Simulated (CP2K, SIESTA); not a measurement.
A CP2K input for a self-consistent single point of Ti3Sn (P1, 4 atoms in the cell) (DFT LDA (Pade form), GPW, DZVP-MOLOPT-SR-GTH basis, GTH-PADE potentials (GTH_POTENTIALS)):

```
&GLOBAL
  PROJECT calc
  RUN_TYPE ENERGY_FORCE
  PRINT_LEVEL LOW
&END GLOBAL
&FORCE_EVAL
  METHOD Quickstep
  STRESS_TENSOR ANALYTICAL
  &DFT
    BASIS_SET_FILE_NAME BASIS_MOLOPT
    POTENTIAL_FILE_NAME GTH_POTENTIALS
    &QS
      METHOD GPW
      EPS_DEFAULT 1E-10
    &END QS
    &MGRID
      CUTOFF 600
      REL_CUTOFF 50
      NGRIDS 5
    &END MGRID
    &SCF
      SCF_GUESS ATOMIC
      EPS_SCF 1E-6
      MAX_SCF 100
      ADDED_MOS 8
      &DIAGONALIZATION
        ALGORITHM STANDARD
      &END DIAGONALIZATION
      &MIXING
        METHOD BROYDEN_MIXING
        ALPHA 0.3
        NBUFFER 8
        BETA 1.5
      &END MIXING
      &SMEAR ON
        METHOD FERMI_DIRAC
        ELECTRONIC_TEMPERATURE [K] 1578.21
      &END SMEAR
    &END SCF
    &KPOINTS
      SCHEME MONKHORST-PACK 5 5 5
    &END KPOINTS
    &XC
      &XC_FUNCTIONAL PADE
      &END XC_FUNCTIONAL
    &END XC
    &PRINT
      &MO
        EIGENVALUES T
        OCCUPATION_NUMBERS T
        NDIGITS 8
        FILENAME mo
        &EACH
          QS_SCF 0
        &END EACH
        ADD_LAST NUMERIC
      &END MO
      &MULLIKEN OFF
      &END MULLIKEN
    &END PRINT
  &END DFT
  &SUBSYS
    &CELL
      ABC 4.15693000 4.15693000 4.15693000
      ALPHA_BETA_GAMMA 90.00000000 90.00000000 90.00000000
      PERIODIC XYZ
    &END CELL
    &COORD
      SCALED
      Ti       0.49342300     0.49406800     0.00265600
      Ti       0.00176500     0.49836400     0.48732100
      Ti       0.51407700     0.01454600     0.51090000
      Sn      -0.00926500    -0.00697800    -0.00087700
    &END COORD
    &KIND Ti
      BASIS_SET DZVP-MOLOPT-SR-GTH
      POTENTIAL GTH-PADE-q12
    &END KIND
    &KIND Sn
      BASIS_SET DZVP-MOLOPT-SR-GTH
      POTENTIAL GTH-PADE-q4
    &END KIND
  &END SUBSYS
  &PRINT
    &FORCES ON
    &END FORCES
    &STRESS_TENSOR ON
    &END STRESS_TENSOR
  &END PRINT
&END FORCE_EVAL
```

Question: Write the same calculation as an input for SIESTA.

Answer: One input that does it (others would too):

```
# files in the folder: Ti.psml Sn.psml (PseudoDojo LDA standard)
SystemName  Ti3Sn
SystemLabel ti3sn

NumberOfAtoms                4
NumberOfSpecies              2
%block ChemicalSpeciesLabel
  1 22 Ti
  2 50 Sn
%endblock ChemicalSpeciesLabel
LatticeConstant              1.0 Ang
%block LatticeVectors
     4.156930000    0.000000000    0.000000000
     0.000000000    4.156930000    0.000000000
     0.000000000    0.000000000    4.156930000
%endblock LatticeVectors
AtomicCoordinatesFormat      Fractional
%block AtomicCoordinatesAndAtomicSpecies
     0.493423000    0.494068000    0.002656000  1
     0.001765000    0.498364000    0.487321000  1
     0.514077000    0.014546000    0.510900000  1
    -0.009265000   -0.006978000   -0.000877000  2
%endblock AtomicCoordinatesAndAtomicSpecies

XC.functional                LDA
XC.authors                   PW92
PAO.BasisSize                DZP
PAO.EnergyShift              0.005 Ry
MeshCutoff                   300 Ry
%block kgrid.MonkhorstPack
    5   0   0  0.0
    0   5   0  0.0
    0   0   5  0.0
%endblock kgrid.MonkhorstPack
OccupationFunction           FD
ElectronicTemperature        0.136 eV

MaxSCFIterations             150
SCF.Mixer.Method             Pulay
SCF.Mixer.Weight             0.25
SCF.Mixer.History            6
SCF.DM.Tolerance             1.0E-05
Diag.ParallelOverK           true
WriteForces                  true
```

Basis, cutoffs, solver keys and any potentials are the target program's own. This input uses DFT, LDA PW92, numerical atomic orbitals DZP, PseudoDojo LDA standard norm-conserving potentials (rewritten from UPF to PSML). LDA parametrisations can differ slightly between programs.

The starting cell comes from a database of computed structures (which also holds hypothetical and non-ambient phases and stackings), without a prior relaxation at this level. Its atoms were displaced at random from the sites of space group no. 221.
